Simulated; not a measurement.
The volume per atom in a series of structures.

Cell A: Mg (fcc, Fm-3m), 1 atom in the cell; this is a structure built by hand that this text hasn't matched to a measured one, k-point mesh 22×22×22 on the run's own vectors.
```
Mg
1.0
    0.00000     2.26231     2.26231
    2.26231     0.00000     2.26231
    2.26231     2.26231     0.00000
Mg
1
Cartesian
  0.00000   0.00000   0.00000
```

Cell B: Al (fcc, Fm-3m), 1 atom in the cell, k-point mesh 26×26×26 on the run's own vectors.
```
CELL_PARAMETERS angstrom
      0.00000     2.02044     2.02044
      2.02044     0.00000     2.02044
      2.02044     2.02044     0.00000
ATOMIC_POSITIONS crystal
  Al 0.00000 0.00000 0.00000
```

Plane-wave PAW calculations with the program, its PAW set soft_1. Each column's cells are at rest at that level. No structure search was made; lower ones may exist. The meshes named are those of the closing points.

Values (Å³):

| cell | PBE | r2SCAN (own geometry) |
|---|---|---|
| A | 23.16 | 22.77 |
| B | 16.50 | 15.91 |

With PBE the value of A exceeds that of B by 6.66 Å³. With r2SCAN (own geometry) the value of A exceeds that of B by 6.86 Å³.
